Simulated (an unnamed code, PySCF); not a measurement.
Gas-phase reaction (SMILES): O[Si](O)(O)Br [bromo(trihydroxy)silane] + 4 [H][H] (H2) -> Br (HBr) + 3 O (H2O) + [SiH4] (SiH4); energy of full hydrogenation.

Geometries: B3LYP-D3(BJ)/def2-TZVP minima from the unnamed code, one conformer each, not searched for the lowest. Correlated levels leave the core frozen unless marked. Spin-orbit coupling is left out. Frozen are the shells of the preceding noble gas and the d and f shells that filled before the atom's block. Non-relativistic. Basis-set limits of correlation are two-point, X^-3; Hartree-Fock from the larger set. The bracket is a focal-point correction in the basis named. Thermal terms are rigid-rotor harmonic-oscillator values from B3LYP-D3(BJ) frequencies (unnamed code or PySCF) at 298.15 K and 1 atm. 1 Eh = 627.5095 kcal/mol.

```
species        E, RI-MP2/CBS(def2-TZVPPD,def2-QZVPPD)+[CCSD(T)-MP2]/def2-TZVPPD (unnamed code) (Eh)  E, wB97X-V/def2-TZVPD (unnamed code) (Eh)  H - E (Eh)  G - E (Eh)
-------------  ------------------------------------------------------------------------------  -----------------------------------  ----------  ----------
O[Si](O)(O)Br                                                                     -3089.30399                          -3091.10112     0.05249     0.01282
[H][H] (H2)                                                                          -1.17532                             -1.17238     0.01336    -0.00144
Br (HBr)                                                                          -2573.28273                          -2574.52162     0.00927    -0.01328
O (H2O)                                                                             -76.37797                            -76.43464     0.02495     0.00353
[SiH4] (SiH4)                                                                      -291.46147                           -291.83995     0.03520     0.01198
```

Question: Work out ΔE and ΔH, ΔG, ΔS and the equilibrium constant at 298.15 K at the first level, then ΔH at the second.

Answer: 
1. ΔE = [(-2573.28273) + 3×(-76.37797) + (-291.46147)] - [(-3089.30399) + 4×(-1.17532)] = 0.12716 Eh = 79.8 kcal/mol at RI-MP2/CBS(def2-TZVPPD,def2-QZVPPD)+[CCSD(T)-MP2]/def2-TZVPPD.
2. The terms H - E add up to 0.01339 Eh, so ΔH = (0.12716 + (0.01339))×627.5095 = 88.2 kcal/mol.
3. The terms G - E add up to 0.00223 Eh, so ΔG = 81.2 kcal/mol, and ΔS = (0.01339 - (0.00223))×627509.5/298.15 = 23.5 cal/(mol K).
4. log10 K = -ΔG/(RT ln 10) = -59.5, with RT ln 10 = 1.3642 kcal/mol.
5. With ΔH and ΔS taken as constant, ΔG changes sign near ΔH/ΔS = 3750 K, a rough figure that leaves out heat capacities.
6. At wB97X-V/def2-TZVPD the same steps give ΔE = 78.5 and ΔH = 86.9 kcal/mol, a shift of -1.3 from the first level.
7. These values are not checked against measurement here, since the tables used lack a sound gas-phase enthalpy of formation for at least one species.
